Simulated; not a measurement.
Input (B3LYP-D3(BJ)/def2-TZVP):

Input for the program:
```yaml
crystal:
  periodic: [false, false, false]
  atoms:
    - {symbol: Al, position_ang: [-0.00000000, -0.00000000, -0.68384703]}
    - {symbol: F, position_ang: [0.00000000, 0.00000000, 0.98777904]}
basis:
  gaussian:
    orbitals: def2-TZVP
hamiltonian:
  xc: b3lyp
  dispersion: d3bj
phonons: {temperatures: {t_min: 298.15, t_max: 298.15, t_step: 100}}
```

Output:

```
Functional definition: B3LYP
integrals: 0.01 GiB planned
415 factors; their error is unknown
mean field: 0.13 GiB planned
mean field evaluation 1: about -9314.7244 eV, gradient 4.3e1 eV
mean field evaluation 2: about -9299.3377 eV, gradient 1.1e2 eV
mean field evaluation 4: about -9317.4629 eV, gradient 1.2e0 eV
mean field evaluation 8: about -9317.4816 eV, gradient 7.2e-3 eV
mean field -9317.48163880 eV, -342.4111346099 hartree, gradient 2.1e-5 eV, S^2 0.000000; 0 other end points of the search recorded, 0 dependent functions left out
the calculation of the forces begins
reference -9317.48179680 eV, -342.4111404164 hartree; 11, 11 occupied and 57, 57 virtual orbitals, 415 factors
these checks for a lower state are left out or cut short: stability, starts, cluster_reference, orbital_swaps, neighbouring_geometries, increment
integrals: 0.01 GiB planned
415 factors; their error is unknown
mean field: 0.13 GiB planned
mean field evaluation 16: about -9317.4816 eV, gradient 7.3e-2 eV
mean field -9317.48163879 eV, -342.4111346098 hartree, gradient 3.0e-7 eV, S^2 0.000000; 0 other end points of the search recorded, 0 dependent functions left out
the calculation of the forces begins
reference -9317.48179680 eV, -342.4111404163 hartree; 11, 11 occupied and 57, 57 virtual orbitals, 415 factors
these checks for a lower state are left out or cut short: stability, starts, cluster_reference, orbital_swaps, neighbouring_geometries, increment
integrals: 0.01 GiB planned
415 factors; their error is unknown
mean field: 0.13 GiB planned
mean field -9317.48163879 eV, -342.4111346098 hartree, gradient 3.0e-7 eV, S^2 0.000000; 0 other end points of the search recorded, 0 dependent functions left out
the calculation of the forces begins
reference -9317.48179680 eV, -342.4111404163 hartree; 11, 11 occupied and 57, 57 virtual orbitals, 415 factors
these checks for a lower state are left out or cut short: stability, starts, cluster_reference, orbital_swaps, neighbouring_geometries, increment
integrals: 0.01 GiB planned
415 factors; their error is unknown
mean field: 0.13 GiB planned
mean field evaluation 32: about -9317.4816 eV, gradient 5.8e-5 eV
mean field -9317.48163879 eV, -342.4111346098 hartree, gradient 3.0e-7 eV, S^2 0.000000; 0 other end points of the search recorded, 0 dependent functions left out
the calculation of the forces begins
reference -9317.48179680 eV, -342.4111404163 hartree; 11, 11 occupied and 57, 57 virtual orbitals, 415 factors
these checks for a lower state are left out or cut short: stability, starts, cluster_reference, orbital_swaps, neighbouring_geometries, increment
integrals: 0.01 GiB planned
415 factors; their error is unknown
mean field: 0.13 GiB planned
mean field -9317.48163879 eV, -342.4111346098 hartree, gradient 3.0e-7 eV, S^2 0.000000; 0 other end points of the search recorded, 0 dependent functions left out
the calculation of the forces begins
reference -9317.48179680 eV, -342.4111404163 hartree; 11, 11 occupied and 57, 57 virtual orbitals, 415 factors
these checks for a lower state are left out or cut short: stability, starts, cluster_reference, orbital_swaps, neighbouring_geometries, increment
integrals: 0.01 GiB planned
415 factors; their error is unknown
mean field: 0.13 GiB planned
mean field -9317.48156493 eV, -342.4111318952 hartree, gradient 9.0e-7 eV, S^2 0.000000; 0 other end points of the search recorded, 0 dependent functions left out
the calculation of the forces begins
reference -9317.48172291 eV, -342.4111377011 hartree; 11, 11 occupied and 57, 57 virtual orbitals, 415 factors
these checks for a lower state are left out or cut short: stability, starts, cluster_reference, orbital_swaps, neighbouring_geometries, increment
integrals: 0.01 GiB planned
415 factors; their error is unknown
mean field: 0.13 GiB planned
mean field -9317.48155961 eV, -342.4111316997 hartree, gradient 9.2e-7 eV, S^2 0.000000; 0 other end points of the search recorded, 0 dependent functions left out
the calculation of the forces begins
reference -9317.48171763 eV, -342.4111375069 hartree; 11, 11 occupied and 57, 57 virtual orbitals, 415 factors
these checks for a lower state are left out or cut short: stability, starts, cluster_reference, orbital_swaps, neighbouring_geometries, increment
integrals: 0.01 GiB planned
415 factors; their error is unknown
mean field: 0.13 GiB planned
mean field -9317.48163879 eV, -342.4111346098 hartree, gradient 3.0e-7 eV, S^2 0.000000; 0 other end points of the search recorded, 0 dependent functions left out
the calculation of the forces begins
reference -9317.48179680 eV, -342.4111404163 hartree; 11, 11 occupied and 57, 57 virtual orbitals, 415 factors
these checks for a lower state are left out or cut short: stability, starts, cluster_reference, orbital_swaps, neighbouring_geometries, increment
integrals: 0.01 GiB planned
415 factors; their error is unknown
mean field: 0.13 GiB planned
mean field evaluation 64: about -9317.4650 eV, gradient 8.9e-2 eV
mean field -9317.48163879 eV, -342.4111346098 hartree, gradient 3.0e-7 eV, S^2 0.000000; 0 other end points of the search recorded, 0 dependent functions left out
the calculation of the forces begins
reference -9317.48179680 eV, -342.4111404163 hartree; 11, 11 occupied and 57, 57 virtual orbitals, 415 factors
these checks for a lower state are left out or cut short: stability, starts, cluster_reference, orbital_swaps, neighbouring_geometries, increment
integrals: 0.01 GiB planned
415 factors; their error is unknown
mean field: 0.13 GiB planned
mean field -9317.48163879 eV, -342.4111346098 hartree, gradient 3.0e-7 eV, S^2 0.000000; 0 other end points of the search recorded, 0 dependent functions left out
the calculation of the forces begins
reference -9317.48179680 eV, -342.4111404163 hartree; 11, 11 occupied and 57, 57 virtual orbitals, 415 factors
these checks for a lower state are left out or cut short: stability, starts, cluster_reference, orbital_swaps, neighbouring_geometries, increment
integrals: 0.01 GiB planned
415 factors; their error is unknown
mean field: 0.13 GiB planned
mean field -9317.48163879 eV, -342.4111346098 hartree, gradient 3.0e-7 eV, S^2 0.000000; 0 other end points of the search recorded, 0 dependent functions left out
the calculation of the forces begins
reference -9317.48179680 eV, -342.4111404163 hartree; 11, 11 occupied and 57, 57 virtual orbitals, 415 factors
these checks for a lower state are left out or cut short: stability, starts, cluster_reference, orbital_swaps, neighbouring_geometries, increment
integrals: 0.01 GiB planned
415 factors; their error is unknown
mean field: 0.13 GiB planned
mean field -9317.48155961 eV, -342.4111316997 hartree, gradient 9.2e-7 eV, S^2 0.000000; 0 other end points of the search recorded, 0 dependent functions left out
the calculation of the forces begins
reference -9317.48171763 eV, -342.4111375069 hartree; 11, 11 occupied and 57, 57 virtual orbitals, 415 factors
these checks for a lower state are left out or cut short: stability, starts, cluster_reference, orbital_swaps, neighbouring_geometries, increment
integrals: 0.01 GiB planned
415 factors; their error is unknown
mean field: 0.13 GiB planned
mean field evaluation 96: about -9317.4816 eV, gradient 9.0e-7 eV
mean field -9317.48156493 eV, -342.4111318952 hartree, gradient 9.0e-7 eV, S^2 0.000000; 0 other end points of the search recorded, 0 dependent functions left out
the calculation of the forces begins
reference -9317.48172291 eV, -342.4111377011 hartree; 11, 11 occupied and 57, 57 virtual orbitals, 415 factors
Total energy: -9317.50755748 eV, -342.4120871039 hartree
Atom 0 at    -0.000000    -0.000000    -0.683847 Å, force    -0.000000    -0.000000     0.001606 eV/Å
Atom 1 at     0.000000     0.000000     0.987779 Å, force     0.000000     0.000000    -0.001606 eV/Å
Dipole moment:    -0.000000    -0.000000    -0.314976 e Å
Vibrations: 772.92 cm⁻¹, zero-point energy 0.047915 eV
```
